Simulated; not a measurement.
The program is run on LuScO3 (Pm-3m, 5 atoms in the cell), and the run fails. The aim is a self-consistent single point with DFT, r2SCAN, plane waves, default PAW files made with PBE.

Cell that was meant: a = 3.8558 Å, b = 3.8558 Å, c = 3.8558 Å, α = 90.00°, β = 90.00°, γ = 90.00°.

Part of the input:

Input for a build of the program from before 0.2:
```yaml
    - { symbol: O, position_ang: [1.927901, 1.927901, 0.000000] }
    - { symbol: O, position_ang: [1.927901, 0.000000, 1.927901] }
basis:
  ecutwfc: 40
kpoints:
  mp_grid: { grid: [6, 6, 6] }
hamiltonian:
```

Output, abridged:

```
Error: inconsistent input (basis.ecutwfc, kpoints, scf.occupations.method): the automatic band count, capped at the 27 plane waves of the smallest per-k basis (k-point 0, counted from 0 among those solved), leaves no empty band above the 27 bands per channel that the deck's 54 electrons occupy, and the occupations search for the Fermi level (a smearing at a finite width, or tetrahedra): a level found among occupied bands alone can fill a metal as an insulator; raise basis.ecutwfc until the smallest per-k basis, which caps the automatic band count, holds at least 28 plane waves (see scf.n_bands in the input reference)
```

### Question
From the messages shown, name the fault and mend the input.

### Answer
The fault is this: a cutoff meant in Ry typed as a bare number, read as eV; here the program stops on it instead of giving results. To fix it, convert the value to the unit that the key expects. The program stopped before any SCF iteration.

The sound input it was made from differs as follows (other fixes are possible):
```diff
-  ecutwfc: 40
+  ecutwfc: 36.7 Ry
```

With that input, the run converged in 8 iterations: free energy E − TS (on the zero of these files) -18597.9342 eV; top of the valence band (on the code's own zero) 12.66 eV; gap on the k-point mesh 3.18 eV; pressure 17.80 GPa (DFT, r2SCAN, plane waves, default PAW files made with PBE).

On the sound input: the starting cell was generated: these elements placed on a structure prototype, without a prior relaxation; it need not be a known phase or ordering of this composition. Spin-orbit coupling is off. With a pressure of about 18 GPa the cell is away from its equilibrium volume at this level. The program's pressure includes its estimate of the finite-basis (Pulay) stress. The cutoff lies below the one recommended for these files.
